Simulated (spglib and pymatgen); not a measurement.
An unreduced description of a crystal follows.

```
CELL_PARAMETERS angstrom
     -8.37545     0.93968     6.02202
     -2.90886    -1.44839     7.91213
      2.70151     8.08432     2.05663
ATOMIC_POSITIONS crystal
  Cs 0.16998 0.62729 0.41371
  Cs 0.16998 0.12729 0.91371
  Ge 0.71438 0.58874 0.37515
  Ge 0.71438 0.08874 0.87515
  I  0.65553 0.38039 0.16681
  I  0.70623 0.82726 0.16337
  I  0.70623 0.32726 0.66337
  I  0.15653 0.15181 0.38852
  I  0.65553 0.88039 0.66681
  I  0.15653 0.65181 0.88852
```

Q: What is the symmetry of this crystal? Give space group, standard cell and sites.

A: Monoclinic, point group m, Pearson symbol mS10; the primitive cell holds 5 atoms. Sites, in one of the equivalent choices of origin:

Space group Cm (No. 8); a = 8.6692 Å, b = 9.0267 Å, c = 5.9886 Å, α = γ = 90.00°, β = 92.05°

| atom | site | symmetry | x | y | z |
|---|---|---|---|---|---|
| Cs | 2a | m | 0.0847 | 0.0000 | 0.4162 |
| Ge | 2a | m | 0.1290 | 0.5000 | 0.8835 |
| I | 2a | m | 0.0702 | 0.5000 | 0.4080 |
| I | 4b | 1 | 0.3460 | 0.2749 | 0.9021 |

Structure: Materials Project mp-642690, relaxed with DFT. By spglib and pymatgen, symprec 0.01 Å.
